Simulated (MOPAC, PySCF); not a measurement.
CH₃BrSi, SMILES `C=[SiH]Br`, neutral singlet in the gas phase. 

Cartesian coordinates (Å):
SMILES: C=[SiH]Br
```xyz
6

C     -0.9872    -0.1802    -0.0609
Si     0.6341     0.2759     0.0798
Br     2.3135    -1.0935    -0.2446
H     -1.7653     0.5542     0.1151
H     -1.3076    -1.1806    -0.3206
H      1.1125     1.6242     0.4311
```
Charge 0, spin multiplicity 1.

All levels are single points at this geometry (PBE0-D3(BJ)/def2-TZVP); Pople sets use spherical d functions. Orbital energies aren't observables, and empty levels follow the basis.

```tsv
level	HOMO (eV)	LUMO (eV)	gap (eV)	dipole (D)	vertical IE, Delta-SCF (eV)
PBE-D3(BJ)/def2-TZVP in PySCF	-5.66	-2.02	3.65	0.67	–
PBE0-D3(BJ)/def2-TZVP in PySCF	-6.66	-1.21	5.45	0.78	–
B3LYP/6-311+G** (LANL2DZ on Br) in PySCF	-6.53	-1.39	5.14	1.06	–
B3LYP/LANL2DZ in PySCF	-6.64	-1.40	5.24	1.39	–
M06-2X/6-31G* in PySCF	-7.64	-0.14	7.49	1.16	–
HF/6-31G* in PySCF	-8.70	2.45	11.15	1.18	7.33
HF/STO-3G in PySCF	-6.13	6.95	13.08	1.67	–
AM1 in MOPAC	-9.38	-0.93	8.45	1.97	–
PM7 in MOPAC	-9.66	-1.48	8.18	2.20	–
```
